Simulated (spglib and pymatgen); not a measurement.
A powder of Li2CO3 is hexagonal.

Simulated powder pattern, Ag Kα, λ = 0.560885 Å (kinematic, ideal powder, no thermal factors, no anomalous dispersion; the 18 strongest lines at most, above 1 %, up to 2θ = 30°):

```
2θ (°)  I/Imax (%)
------  ----------
7.98            64
11.96           61
14.40           53
15.09          100
16.00          2.5
18.34           18
22.06           18
22.77           20
24.06          9.7
24.10           18
24.43          1.2
25.38          1.7
26.99          6.3
27.95          6.5
28.56          2.8
29.06          2.2
```

**Question.** Assign Miller indices and find the cell.

**Answer.** Centring P, a = b = 4.653 Å, c = 5.383 Å, α = β = 90.00°, γ = 120.00°. Lines: 7.98° (1 0 -1 0), 11.96° (0002), 14.40° (1 0 -1 2), 15.09° (1 1 -2 1), 16.00° (2 0 -2 0), 18.34° (1 1 -2 2), 22.06° (2 1 -3 1), 22.77° (1 1 -2 3), 24.06° (0004), 24.10° (3 0 -3 0), 24.43° (2 1 -3 2), 25.38° (1 0 -1 4), 26.99° (3 0 -3 2), 27.95° (2 1 -3 3), 28.56° (2 2 -4 1), 29.06° (3 1 -4 0). The structure behind the pattern has space group P6₃/mcm (No. 193); the lines alone need not fix it.

The structure is the DFT-relaxed one (GGA, GGA+U or r2SCAN) of Materials Project entry mp-556777. (spglib and pymatgen; tolerance 0.01 Å.)
